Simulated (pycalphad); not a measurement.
**Phase fractions of Zr-11.6Al (at.%)**

All values are pycalphad results on the COST 507 light-alloy database (1999) (1 atm), not direct measurements. The data set is of 1999 and partly superseded. Phase fractions are per mole of atoms. Diffusion is slow at the low end, where real alloys seldom reach equilibrium.

```json
[
 {"T (°C)": "1707", "LIQUID": "1.000", "BCC_A2": "-", "ALZR3": "-", "HCP_A3": "-"},
 {"T (°C)": "1627", "LIQUID": "0.514", "BCC_A2": "0.486", "ALZR3": "-", "HCP_A3": "-"},
 {"T (°C)": "1547", "LIQUID": "0.029", "BCC_A2": "0.971", "ALZR3": "-", "HCP_A3": "-"},
 {"T (°C)": "987", "LIQUID": "-", "BCC_A2": "1.000", "ALZR3": "-", "HCP_A3": "-"},
 {"T (°C)": "907", "LIQUID": "-", "BCC_A2": "-", "ALZR3": "0.023", "HCP_A3": "0.977"},
 {"T (°C)": "827", "LIQUID": "-", "BCC_A2": "-", "ALZR3": "0.139", "HCP_A3": "0.861"},
 {"T (°C)": "747", "LIQUID": "-", "BCC_A2": "-", "ALZR3": "0.221", "HCP_A3": "0.779"},
 {"T (°C)": "667", "LIQUID": "-", "BCC_A2": "-", "ALZR3": "0.283", "HCP_A3": "0.717"},
 {"T (°C)": "587", "LIQUID": "-", "BCC_A2": "-", "ALZR3": "…", "HCP_A3": "…"},
 {"T (°C)": "507", "LIQUID": "-", "BCC_A2": "-", "ALZR3": "0.369", "HCP_A3": "0.631"},
 {"T (°C)": "427", "LIQUID": "-", "BCC_A2": "-", "ALZR3": "0.399", "HCP_A3": "0.601"},
 {"T (°C)": "347", "LIQUID": "-", "BCC_A2": "-", "ALZR3": "…", "HCP_A3": "…"},
 {"T (°C)": "267", "LIQUID": "-", "BCC_A2": "-", "ALZR3": "0.439", "HCP_A3": "0.561"}
]
```

Problem. Some entries are withheld; supply them.

Solution. 
- 587, ALZR3: 0.332
- 587, HCP_A3: 0.668
- 347, ALZR3: 0.422
- 347, HCP_A3: 0.578

Database names, with the compositions (at.%) that they take in these runs: ALZR3: Zr 75 Al 25. BCC_A2 is bcc; HCP_A3 is hcp.
